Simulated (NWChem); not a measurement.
System: C₄H₆S; SMILES C(CC#C)S

```xyz
11

C      0.9506    -2.4164     0.1530
C      0.0546    -1.6314    -0.0625
C     -1.0293    -0.6874    -0.3016
C     -0.8725     0.6506     0.4228
S      0.5843     1.6253    -0.0540
H      1.7505    -3.1088     0.3392
H     -1.9819    -1.1474     0.0179
H     -1.1270    -0.5106    -1.3870
H     -1.7815     1.2561     0.2896
H     -0.7521     0.4827     1.5038
H      0.1736     1.9114    -1.3092
```
Atoms are numbered in this order, from 1.

Program: NWChem. Pople sets run with spherical d functions. Coordinates come from a PBE0/def2-SVP optimisation. Vzz is the largest principal value of the second derivative of the potential at the nucleus (NWChem prints the opposite sign); η is the asymmetry. Non-relativistic.

```tsv
level	Vzz S5 (a.u.)	η S5
PBE0/cc-pVTZ	-2.665	0.64
PBE0/6-31G*	[?]	0.61
CAM-B3LYP/def2-TZVP	-3.047	0.64
CAM-B3LYP/6-31G*	-2.797	0.62
```

Problem. Fill in the missing entries.

Solution. 
- PBE0/6-31G*, Vzz S5 (a.u.): -2.731
